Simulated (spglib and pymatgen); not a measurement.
The cell below is in an arbitrary setting: basis, origin, orientation and order of atoms are not standard.

```
CELL_PARAMETERS angstrom
     -2.22618    -1.21557    -3.44638
      4.04714     3.21070    -6.40324
      4.05348    -1.28075     0.48996
ATOMIC_POSITIONS crystal
  C  0.03780 0.01920 0.60705
  C  0.17522 0.54814 0.74447
  C  0.50886 0.54814 0.07811
  C  0.03780 0.01920 0.94023
  C  0.50886 0.54814 0.41129
  C  0.17522 0.54814 0.41129
  C  0.70416 0.01920 0.94023
  C  0.84204 0.54814 0.74447
  C  0.84204 0.54814 0.07811
  C  0.37098 0.01920 0.60705
  C  0.70416 0.01920 0.27341
  C  0.37098 0.01920 0.27341
  Li 0.10651 0.28367 0.67576
```

Problem. Find the space group, the conventional cell and the occupied Wyckoff positions.

Solution. Hexagonal, point group 6/mmm, Pearson symbol hP13; the primitive cell holds 13 atoms. Sites, in one of the equivalent choices of origin:

Space group P6/mmm (No. 191); a = 4.2791 Å, b = 4.2791 Å, c = 7.0270 Å, α = 90.00°, β = 90.00°, γ = 120.00°

| atom | site | symmetry | x | y | z |
|---|---|---|---|---|---|
| Li | 1a | 6/mmm | 0.0000 | 0.0000 | 0.0000 |
| C | 12n | ..m | 0.3332 | 0.3332 | 0.2645 |

Structure: Materials Project mp-1021323, relaxed with DFT. Worked out with spglib and pymatgen to 0.01 Å.
